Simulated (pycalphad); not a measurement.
Computed with pycalphad from the COST 507 light-alloy database (1999), at 1 atm. The data set is of 1999 and partly superseded. The system is extrapolated from its subsystems; higher-order compounds may be missing. Amounts are mole fractions of atoms.

Give the equilibrium state of Al-0.8547Zn-2.631Cu (wt.%) at 627 °C.


```
T = 900.00 K, P = 101325 Pa, N = 1 mol of atoms
G = -36740 J/mol, H = 18224 J/mol, S = 61.07 J/(mol K)  (SER reference)
chemical potentials (J/mol): Al -35921, Zn -79761, Cu -93876
phase             fraction      x(Al)      x(Zn)      x(Cu)
FCC_A1              0.8642     0.9918     0.0031     0.0051
LIQUID              0.1358     0.9416     0.0068     0.0516
```

Give the equilibrium state of Al-0.8547Zn-2.631Cu (wt.%) at 327 °C.

fcc, fraction 0.974, with 0.89 Zn, 0.67 Cu wt.%; ALCU_THETA, fraction 0.026, with no Zn, 53.8 Cu wt.%.

Database names, with the compositions (at.%) that they take in these runs: ALCU_THETA: Al 67 Cu 32. FCC_A1 is fcc. An entry "none" or "no" means that the model of the phase leaves that element out.
